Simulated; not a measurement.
Species: ScI (charge 0, singlet). SMILES: [I][Sc]
Coordinates optimised at B3LYP-D3(BJ)/def2-TZVP:
```
Sc
I 1 2.6101
```

Quantity: vertical ionisation energy (to the doublet state of charge +1; each state is the SCF solution reached for its spin; for the singlet the Hartree-Fock reference is unstable and T1 is 0.021), in eV. Cores are frozen in the correlated levels unless marked. UHF or UKS for open shells. No spin-orbit coupling. Frozen are the shells of the preceding noble gas and the d and f shells that filled before the atom's block. Past Kr the def2 sets carry scalar-relativistic core potentials. CBS(X,Y): correlation extrapolated as X^-3; Hartree-Fock from the larger set.

```csv
level,program,vertical ionisation energy (eV),minus last row
SVWN5/def2-TZVPD,unnamed code,6.37,0.14
PBE/def2-TZVPD,unnamed code,6.08,-0.15
r2SCAN/def2-TZVPD,unnamed code,5.78,-0.45
B3LYP/def2-TZVPD,unnamed code,6.15,-0.08
PBE0/def2-TZVPD,unnamed code,5.95,-0.28
CAM-B3LYP/def2-TZVPD,unnamed code,6.11,-0.12
wB97M-V/def2-TZVPD,unnamed code,6.19,-0.04
wB97X-V/def2-TZVPD,unnamed code,5.98,-0.25
CCSD/def2-SVPD,unnamed code,6.03,-0.20
CCSD/def2-TZVPPD,unnamed code,6.13,-0.10
"CCSD/CBS(def2-TZVPPD,def2-QZVPPD)",unnamed code,6.12,-0.11
CCSD(T)/def2-SVPD,unnamed code,6.10,-0.13
CCSD(T)/def2-TZVPPD,unnamed code,6.22,-0.01
CCSD(T)/def2-QZVPPD,unnamed code,6.21,-0.02
"CCSD(T)/CBS(def2-TZVPPD,def2-QZVPPD)",unnamed code,6.23,0.00
```
